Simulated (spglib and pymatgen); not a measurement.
# Sm2Ti3(BiO6)2 in I4/mmm

Space group I4/mmm (No. 139); a = b = 3.8230 Å, c = 33.1001 Å, α = β = γ = 90.00°

```
atom  site  symmetry       x       y       z
----  ----  --------  ------  ------  ------
Sm      4e       4mm  0.0000  0.0000  0.0658
Ti      4e       4mm  0.0000  0.0000  0.3730
Ti      2b     4/mmm  0.0000  0.0000  0.5000
Bi      4e       4mm  0.0000  0.0000  0.2110
O       4e       4mm  0.0000  0.0000  0.3188
O       8g      2mm.  0.0000  0.5000  0.1135
O       4d      -4m2  0.0000  0.5000  0.2500
O       4c      mmm.  0.0000  0.5000  0.0000
O       4e       4mm  0.0000  0.0000  0.4414
```

Decompose the zone-centre vibrations into irreducible representations and say which are IR or Raman active.

Point group 4/mmm, 19 atoms in the primitive cell, 57 modes. Γ = 6A1g + 2B1g + 8Eg + 9A2u + 2B2u + 11Eu. Acoustic: A2u + Eu. IR active: 8A2u + 10Eu. Raman active: 6A1g + 2B1g + 8Eg. Silent: 2B2u. (Labels as in phonopy's character tables, standard setting.)

Structure: Materials Project mp-557438, relaxed with DFT. By spglib and pymatgen, symprec 0.01 Å.
